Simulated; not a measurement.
Breaking a bond: AlH, singlet. Each curve is given relative to its own lowest point near equilibrium.

```
R / Å      A      B      C      D
-----  -----  -----  -----  -----
1.23   165.9  166.5  170.7  166.2
1.34    75.6   76.0   80.1   76.9
1.40    44.8   45.2   48.8   46.2
1.49    16.0   16.3   19.0   17.2
1.58     2.7    2.8    4.1    3.3
1.59     1.9    2.1    3.2    2.5
1.66     0.0    0.0    0.0    0.0
1.70     1.1    1.0    0.3    0.7
1.79     8.0    7.7    5.5    6.7
1.84    13.9   13.4   10.4   12.0
1.91    23.9   23.3   19.0   21.2
2.04    46.2   45.1   38.8   42.0
2.23    82.8   81.0   71.8   76.6
2.52   139.1  135.8  122.7  130.9
2.74   178.2  173.4  157.7  169.4
2.93   208.3  202.0  184.5  199.9
3.33   259.4  248.8  228.8  254.7
3.67   289.8  274.6  253.8  291.7
4.08       —  292.0  271.2  326.3
4.42       —  299.0  278.4  348.1
4.99       —  303.7      —  374.5
5.84       —  305.3      —  398.0
6.65       —  305.5      —  410.6
```

Energies in kJ/mol.

Assign the columns to these levels of theory: the program with CASSCF(4,5)/cc-pVQZ; full CI/cc-pVQZ, frozen core run with an electronic-structure code; CCSD on RHF/cc-pVQZ, frozen core; restricted B3LYP/cc-pVQZ run with an electronic-structure code.

A is RCCSD; B is FCI; C is CASSCF(4,5); D is RKS-B3LYP.

Dashes: no converged value, or the column stops at the first point that the program doubted or that broke a chosen test of continuity, which isn't proof of a fault.

The T1 diagnostic of CCSD on the restricted reference of RCCSD exceeds 0.045 at 2.93 to 6.65 Å. The restricted form behind RKS-B3LYP keeps the bonding electrons paired and can't separate into open-shell fragments.
